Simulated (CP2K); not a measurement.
Consider 3-isocyanothiophene at its PBE geometry (Å).

```xyz
10

C     3.0987   -0.6216   -0.0739
N     1.9498   -0.3286   -0.0412
C     0.6166    0.0199    0.0189
C    -0.4468   -0.9013   -0.2334
C    -1.6748   -0.3003   -0.1153
S    -1.5375    1.3621    0.2996
C     0.1700    1.2949    0.3238
H    -0.2905   -1.9466   -0.4851
H    -2.6553   -0.7463   -0.2497
H     0.7698    2.1679    0.5563
```

Method: CP2K XAS_TDP, all-electron GAPW, PBEh(45%), aug-cc-pVDZ, TDA, GW2X-corrected core level, no relativity.

Where do the C K-edge lines lie, and how strong are they?

Leading lines: C1 288.55 eV, C3 288.25 eV, C4 287.41 eV, C5 287.10 eV and C7 286.73 eV. The leading line of an atom is its first one with 35 % of the strongest within 2.5 eV of its lowest line over the strength cut. Core ionisation energies at this level: C4 292.46, C5 292.65, C7 292.50, C1 294.54 and C3 293.47 eV.

The first six lines of each atom with a strength over 0.0015:

```
                     atom  energy (eV)  states  strength, one atom  above the computed threshold
         C1 (bonded to N)       288.55       1              0.0640                              
                                288.71       1              0.0701                              
                                293.94       1              0.0017                              
                                294.31       1              0.0058                              
                                294.85       1              0.0024                           yes
                                295.47       1              0.0039                           yes
 C3 (bonded to 2 C and N)       288.25       1              0.0416                              
                                290.60       1              0.0041                              
                                291.24       1              0.0046                              
                                291.84       1              0.0043                              
                                292.06       1              0.0040                              
                                292.45       1              0.0126                              
 C4 (bonded to 2 C and H)       287.41       1              0.0472                              
                                289.17       1              0.0048                              
                                290.36       1              0.0120                              
                                290.66       1              0.0062                              
                                291.37       1              0.0031                              
                                291.47       1              0.0024                              
C5 (bonded to C, S and H)       287.10       1              0.0496                              
                                289.66       1              0.0316                              
                                290.45       1              0.0136                              
                                291.34       1              0.0043                              
                                291.62       1              0.0022                              
                                292.18       2              0.0030                              
C7 (bonded to C, S and H)       286.73       1              0.0481                              
                                289.56       1              0.0296                              
                                290.44       1              0.0138                              
                                291.15       1              0.0078                              
                                291.32       1              0.0038                              
                                291.67       1              0.0019
```

Lines are vertical, at one geometry, with no vibrational structure. GW2X ionisation energies and lines can be off by 1 to 2 eV either way, and a good line position may hide errors that cancel. These values hold no scalar relativity, about 0.1 eV for C 1s. Rydberg lines, and the discretised continuum above threshold, depend on the basis and the box.

The run (CP2K, core-level spectrum, PBEh(45%), all-electron, C5H3NS, 10 atoms, basis aug-cc-pVDZ) took 42 s on 2 threads of Arm Neoverse V2, shared host.

[Banner, clock and machine lines of the logs are left out without a mark of their own.]

[Logs are printed without paths, hosts, clocks, repeated set-up lines and the standing remarks that a program may print on its own settings, such as how far it seeks lower states.]

[Hosts, paths, dates, database ids (printed as entryN), source tags and the programs' standing remarks are cut or masked in the printed files.]
